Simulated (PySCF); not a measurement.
Gas-phase reaction: 2 MgH₂ ⇌ 2 MgH + H₂

Computed with PySCF (xtb for GFN2) and rigid-rotor harmonic-oscillator thermochemistry at 1 bar. † marks an energy on the PBE0/def2-TZVP geometry and frequencies; other levels use their own. CCSD(T) freezes the core. 6-31G* has spherical d functions here. Open shells (unrestricted): MgH (multiplicity 2); the rest are closed-shell singlets. GFN2 has no spin-polarisation term. For Mg the outer core is correlated in a valence basis, which is rough. MgH₂: computed as isolated molecules; such fragments, hydroxides, amides, oligomers or adducts are transient or little studied in the gas. CCSD(T) isn't extrapolated to the basis-set limit; its ΔH°(298 K) is 145.8 kJ in def2-SVP and 149.2 kJ in def2-TZVPP. The harmonic model lacks anharmonicity and excited electronic states, which grow with temperature; levels with a mode under 35 cm⁻¹ are left out.

ΔH° and ΔS° at 298 K: CCSD(T)/def2-SVP† 146 kJ, 128 J/K; GFN2-xTB 399 kJ, 121 J/K; HF/6-31G* 87 kJ, 128 J/K.

Problem. With the heat capacities included, give log10 K (1 bar) at 500, 600, 800, 1400, 1600 K from CCSD(T)/def2-SVP†, GFN2-xTB, HF/6-31G*.

Solution. 
```
T (K)  CCSD(T)/def2-SVP†  GFN2-xTB  HF/6-31G*
-----  -----------------  --------  ---------
500                 -8.5     -35.4       -2.3
600                 -6.0     -28.5       -0.8
800                 -2.8     -19.8        1.1
1400                 1.1      -8.8        3.4
1600                 1.7      -7.0        3.7
```
